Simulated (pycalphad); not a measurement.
An equivalent pycalphad script:

```python
from pycalphad import Database, equilibrium, calculate, variables as v
import numpy as np
db = Database('COST507.tdb')
comps = ['AL', 'SN', 'VA']
phases = ['BCT_A5', 'FCC_A1', 'LIQUID']
eq = equilibrium(db, comps, phases, {v.X('SN'): 0.1665, v.T: np.arange(1600, 349, -25), v.P: 101325, v.N: 1}, output=['HM', 'SM'])
```

Source of the numbers: pycalphad with the COST 507 light-alloy database (1999); pressure 1 atm. The database dates from 1999; later assessments differ in places, in temperatures and in the compounds included. Amounts are mole fractions of atoms.

Results at three of the temperatures:

```
T = 1225.00 K, P = 101325 Pa, N = 1 mol of atoms
G = -68798 J/mol, H = 40097 J/mol, S = 88.89 J/(mol K)  (SER reference)
chemical potentials (J/mol): Al -61308, Sn -106292
phase             fraction      x(Al)      x(Sn)
LIQUID              1.0000     0.8335     0.1665
```

```
T = 500.00 K, P = 101325 Pa, N = 1 mol of atoms
G = -17517 J/mol, H = 5339 J/mol, S = 45.71 J/(mol K)  (SER reference)
chemical potentials (J/mol): Al -15579, Sn -27220
phase             fraction      x(Al)      x(Sn)
FCC_A1              0.8319     1.0000   3.71e-05
BCT_A5              0.1681     0.0098     0.9902
```

```
T = 475.00 K, P = 101325 Pa, N = 1 mol of atoms
G = -16392 J/mol, H = 4642 J/mol, S = 44.28 J/(mol K)  (SER reference)
chemical potentials (J/mol): Al -14557, Sn -25578
phase             fraction      x(Al)      x(Sn)
FCC_A1              0.8323     1.0000   1.95e-05
BCT_A5              0.1677     0.0071     0.9929
```

Changes of the phase set, refined by bisection:

| T (°C) | phases above | phases below |
|---|---|---|
| 601.1 | LIQUID | FCC_A1 + LIQUID |
| 228.8 | FCC_A1 + LIQUID | BCT_A5 + FCC_A1 |

FCC_A1 is fcc; BCT_A5 is bct (Sn).
